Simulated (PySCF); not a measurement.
**A small calculation by hand: entropy of an ideal gas**

ReO₃Cl, SMILES [O]=[Re](=[O])(=[O])[Cl], multiplicity 1.

The structure is a stationary point at PBE-D3(BJ)/def2-SVP. The multiplicity is an assumed one; no other spin state was optimised. The isomer is the one that the SMILES or the coordinates give; other isomers of the formula were not compared. The def2 effective core potentials stand for the cores of Re; spin–orbit coupling is left out.

PySCF 2.14.0 with PBE-D3(BJ)/def2-SVP gives the harmonic wavenumbers 177, 177, 290, 336, 336, 421, 972, 972, 998 cm⁻¹ and the rotational temperatures 0.1955, 0.0967, 0.0967 K. The molar mass is 269.65 g/mol, the symmetry number 3, the spin multiplicity 1.

### Question
Work out the entropy at 298.15 K and 1 atm in the rigid-rotor, harmonic-oscillator model.

### Answer

Translation (Sackur–Tetrode at 1 atm): S = R[1.5 ln M + 2.5 ln T − 1.16487] = 178.6 J/(mol K).
Rotation: q = (√π/σ) T^1.5/√(θA θB θC) = 71100, S = R[ln q + 3/2] = 105.4 J/(mol K).
Vibration: with u = 1.4388 ν/T, each mode gives R[u/(e^u − 1) − ln(1 − e^−u)]:
```tsv
ν (cm⁻¹)	modes	u	S (J/(mol K))
177	2	0.85	19.75
290	1	1.40	6.17
336	2	1.62	10.30
421	1	2.03	3.72
972	2	4.69	0.88
998	1	4.82	0.39
```
These are all the modes. Sum 41.2 J/(mol K).
Spin: R ln 1 = 0.0 J/(mol K).
Total 325.1 J/(mol K); the program's own thermochemistry gives 325.1. Translation makes up 55 % and vibration 13 %. Anharmonicity, hindered rotation and orbital degeneracy are left out.
